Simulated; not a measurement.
Bond length: PBE against B3LYP (VWN5) for 6 species with Al–O bonds (Å; each level at its own relaxed geometries; where no basis is named, def2-TZVP; DFT functionals carry a dispersion term only where D3 is named).

```json
[
 {"species": "Al(Me)(OH)2 (SMILES [CH3][Al]([OH])[OH]), singlet", "quantity": "mean Al–O bond", "PBE": "1.716", "B3LYP (VWN5)": "1.702", "PBE − B3LYP (VWN5)": "+0.014"},
 {"species": "C2H5AlO (SMILES C=C[O][AlH2]), singlet", "quantity": "mean Al–O bond", "PBE": "1.720", "B3LYP (VWN5)": "1.703", "PBE − B3LYP (VWN5)": "+0.017"},
 {"species": "[Al(Me)2(OH2)]+, singlet", "quantity": "mean Al–O bond", "PBE": "1.930", "B3LYP (VWN5)": "1.918", "PBE − B3LYP (VWN5)": "+0.012"},
 {"species": "Al2H4O3, [OH][AlH][O][AlH][OH] (C1), singlet", "quantity": "mean Al–O bond", "PBE": "1.703", "B3LYP (VWN5)": "1.691", "PBE − B3LYP (VWN5)": "+0.012"},
 {"species": "Al2H2O3, [OH][Al]1[O][AlH][O]1 (Cs), singlet", "quantity": "mean Al–O bond", "PBE": "1.743", "B3LYP (VWN5)": "1.728", "PBE − B3LYP (VWN5)": "+0.016"},
 {"species": "Al2H4O2, [OH][AlH][O][AlH2] (Cs), singlet", "quantity": "mean Al–O bond", "PBE": "1.700", "B3LYP (VWN5)": "1.688", "PBE − B3LYP (VWN5)": "+0.012"}
]
```

Over these rows PBE lies above B3LYP (VWN5) in 6 and below it in 0. Mean signed difference +0.014 Å (median +0.013), mean absolute 0.014 Å. Range: +0.012 ([Al(Me)2(OH2)]+, singlet) to +0.017 (C2H5AlO (SMILES C=C[O][AlH2]), singlet); nearest: [Al(Me)2(OH2)]+, singlet; Al2H4O3, [OH][AlH][O][AlH][OH] (C1), singlet; Al2H4O2, [OH][AlH][O][AlH2] (Cs), singlet.

B3LYP (VWN5) is itself an approximate functional, so these are differences between two approximations. How the rows were picked: each rests on the lowest structure that B3LYP (VWN5) found for a species, here main-group singlets alone whose bonds of this kind lie within 0.06 Å of each other, and only if it has the bonds drawn (isomer and cluster sets apart). 8 such values of this class stand on points that pass the checks (modes over 15 cm⁻¹, clear bonding, no singlet with degenerate open orbitals and, where defined, T1 under 0.022 for singlets or 0.03 for open shells and <S²> within 0.1 of the pure value); species with a large T1 in CCSD(T) are not taken. For 7 of them PBE reaches like points (same bonds, angles within 12°, torsions within 30°, angle sums at three-coordinate atoms within 8°) that pass too; the other 1 are left out, so the spread may be understated. These 6, one a species, are a random draw from those not tabulated elsewhere. Differences are taken before rounding.

C2H5AlO (SMILES C=C[O][AlH2]), singlet: The multiplicity was held at 1; other spin states were not compared, and one may lie lower.
